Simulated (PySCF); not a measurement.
Gas-phase reaction: 2 SiH2F + 2 Si ⇌ SiHF2 + 3 SiH

Method: PySCF energies (xtb for GFN2) plus ideal-gas RRHO corrections (1 bar). † marks an energy on the PBE0/def2-TZVP geometry and frequencies; other levels use their own. MP2 and CCSD(T) freeze the core. 6-31G* has spherical d functions here. Open shells (unrestricted): SiH2F (multiplicity 2), Si (multiplicity 3), SiHF2 (multiplicity 2), SiH (multiplicity 2). GFN2 has no spin-polarisation term. Spin-orbit splitting is ignored; it lowers the true energy and changes the entropy of Si, SiH. B3LYP is the form with VWN-RPA correlation. SiH2F, SiHF2: computed as isolated molecules; such fragments, hydroxides, amides, oligomers or adducts are transient or little studied in the gas. MP2 isn't extrapolated to the basis-set limit. CCSD(T) isn't extrapolated to the basis-set limit. Warning, large T1 diagnostic: SiH (CCSD(T)/def2-TZVPP†).

```json
[
 {"level": "B3LYP/6-31G*", "ΔH°(298 K), kJ": "-23"},
 {"level": "BLYP/def2-TZVP†", "ΔH°(298 K), kJ": "-33"},
 {"level": "CCSD(T)/def2-TZVPP†", "ΔH°(298 K), kJ": "___"},
 {"level": "GFN2-xTB", "ΔH°(298 K), kJ": "___"},
 {"level": "HF/6-31G*", "ΔH°(298 K), kJ": "57"},
 {"level": "MP2/def2-SVP†", "ΔH°(298 K), kJ": "27"},
 {"level": "PBE/def2-SVP", "ΔH°(298 K), kJ": "-14"},
 {"level": "LDA/def2-TZVP†", "ΔH°(298 K), kJ": "___"},
 {"level": "ωB97M-V/def2-TZVP†", "ΔH°(298 K), kJ": "-29"},
 {"level": "ωB97X-V/def2-TZVP†", "ΔH°(298 K), kJ": "___"}
]
```

Problem. Fill in the missing entries.

Solution. 
- CCSD(T)/def2-TZVPP†, ΔH°(298 K), kJ: -11
- GFN2-xTB, ΔH°(298 K), kJ: -36
- LDA/def2-TZVP†, ΔH°(298 K), kJ: -23
- ωB97X-V/def2-TZVP†, ΔH°(298 K), kJ: -20
